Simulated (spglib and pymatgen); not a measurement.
## LiLaBi2 structure problem

LiLaBi₂: tetragonal, a = 4.5602 Å, b = 4.5602 Å, c = 11.0077 Å, α = 90.00°, β = 90.00°, γ = 90.00°.

Question: Give the spacings of the planes (-2 3 0) and (-1 2 1) and the angle between them.

Answer: d(-2 3 0) = 1.265 Å, d(-1 2 1) = 2.005 Å, angle between normals 12.7°; both lie in the zone [3 2 -1].

Question: Compute d for (1 2 -1) and (1 -2 3) and their interplanar angle.

Answer: d(1 2 -1) = 2.005 Å, d(1 -2 3) = 1.783 Å, angle between normals 127.2°; both lie in the zone [1 -1 -1].

Question: Give the spacings of the planes (-1 -2 3) and (2 3 -1) and the angle between them.

Answer: d(-1 -2 3) = 1.783 Å, d(2 3 -1) = 1.257 Å, angle between normals 156.5°; both lie in the zone [-7 5 1].

The structure is the DFT-relaxed one (GGA, GGA+U or r2SCAN) of Materials Project entry mp-1095149. (spglib and pymatgen; tolerance 0.01 Å.)
